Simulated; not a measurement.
## MgS: one structure

```
MgS
1.0
    3.61069     0.00000     0.00000
   -1.80534     3.12695     0.00000
    0.00000     0.00000     3.30540
Mg S
1 1
Direct
  0.00000   0.00000   0.00000
  0.66667   0.33333   0.50000
```

### Question
Give the reciprocal lattice vectors (with 2π) and the volume of the Brillouin zone.

### Answer
rows in 1/Å:
```
1.7402  1.0047  0.0000
0.0000  2.0094  0.0000
0.0000  0.0000  1.9009
```

Zone volume 6.647 Å⁻³.

### Question
How many irreducible k-points remain of a Γ-centred 12×12×10 mesh, with time reversal?

### Answer
114 of 1440.

The structure was relaxed: PBE, not spin-polarised, no dispersion term. The cell is a decorated prototype, which may or may not be a known phase. By spglib and pymatgen, symprec 0.01 Å.
